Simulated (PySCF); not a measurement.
C₄H₆ClF. Atoms are numbered in the order given.

```xyz
12

C      1.5484    -0.3998     0.9163
C      0.5885     0.0271     0.1023
Cl     0.6917     1.5606    -0.7145
C     -0.6808    -0.7312    -0.2208
C     -1.9322    -0.0484     0.3041
F     -0.5912    -1.9936     0.3378
H      1.4397    -1.3741     1.3965
H      2.4413     0.1992     1.1060
H     -0.7383    -0.8535    -1.3175
H     -1.8712     0.0436     1.3990
H     -2.0328     0.9553    -0.1320
H     -2.8196    -0.6432     0.0430
```
Charge 0, spin multiplicity 1.

Geometry optimised at ωB97X-D3(BJ)/def2-SVP. The structure was generated by enumeration; whether it is a known compound was not checked. The values are those of a single conformer.

Level of theory: PBE/def2-TZVP (PySCF).

Gas-phase values at a fixed geometry.

Problem. Estimate the frontier levels, gap, dipole moment and polarisability. (An estimate is asked for; the answer gives what the named calculation found.)

Solution. 
```yaml
highest_occupied_level: -6.36 eV
lowest_empty_level: -1.26 eV
orbital_gap: 5.10 eV
dipole_moment: 0.60 D
quadrupole, principal values (traceless, Buckingham form, about the centre of nuclear charge): -5.47, -0.45, 5.92 D·Å
mean_static_polarisability: 63.0 bohr³ (9.33 Å³)
polarisability_principal_values: 47.4, 66.5, 75.1 bohr³
```
